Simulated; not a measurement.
DFT, PBE, plane waves, the program's default PAW files: Au(111) slab of 8 layers, 1x1, S adatom, atoms displaced (Au8S), unrelaxed, 9 atoms. Basis and mesh were picked for this test and aren't claimed converged.

```yaml
cell: 2.88, 2.88, 28.08 Å; 90, 90, 60°
distance_to_the_nearest_atom: 2.07 to 2.87 Å
task: single point
k mesh: 10×10×1
hamiltonian.xc: pbe
kind_of_files: paw
scf.occupations.method: gaussian
scf.occupations.width: 0.1 eV
scf.initial_density.chi_scale: 0.1
output.forces: true
binding of workers (--pin): off
k-point pools (--kpoint-pools): 1
memory maximum (--max-ram): 8GiB
accuracy: medium (default)
basis.precision: auto (default)
basis.xc_grid: 2 (default)
scf.eigensolver.kind: auto (default)
scf.convergence.dr2_threshold: 1e-07 (default)
scf.lower_state_search: light (default)
k-points after symmetry: 52
bands_at_the_start: 88
electrons: 158
plane waves at Γ: 3957
cutoff (eV): 420
FFT grid: 20×20×192
symmetry_operations: 1
```

Settings of this run: scf.mixing.algorithm = auto, scf.mixing.preconditioner = kerker, scf.algorithm = auto; 4 threads.

```
iteration  dr2 (eV)     Hψ
---------  --------  -----
1            5.10e1  17903
2            1.44e1   9520
3            4.57e0   5125
4           1.77e-1   5138
5           3.62e-1   7138
6           3.41e-2   4431
7           1.17e-2   4508
8           5.74e-3   4487
9           2.94e-3   4886
10          8.98e-4   6350
11          6.09e-4   6148
12          2.19e-4   5107
13          1.53e-4   4896
14          2.08e-4   4961
15          1.55e-4   4866
16          1.32e-4   4688
17          8.76e-5   4527
18          1.00e-4   5755
19          3.03e-5   4656
20          1.33e-5   5981
21          3.67e-6   4559
22          1.35e-6   5100
23          9.73e-8  20909
```

It converged after 23 SCF iterations (all cycles of the run, searches included).

Q: Which change of one setting makes this cycle converge in far fewer steps?

A: One answer among several that fit: scf.mixing.preconditioner = auto (default) (11 SCF iterations (all cycles of the run, searches included)) or scf.mixing.preconditioner = ldos (11 SCF iterations (all cycles of the run, searches included)), all else kept. The other changes of this size gave: scf.mixing.preconditioner = kerker_dos (22); scf.mixing.preconditioner = local_kerker (23); scf.mixing.preconditioner = none (25); scf.mixing.algorithm = broyden (31). The first change moves the result by: energy under 0.001 meV/atom, forces (largest component) 0.10 meV/Å. Counts are of single runs.

Keys are those of the program.
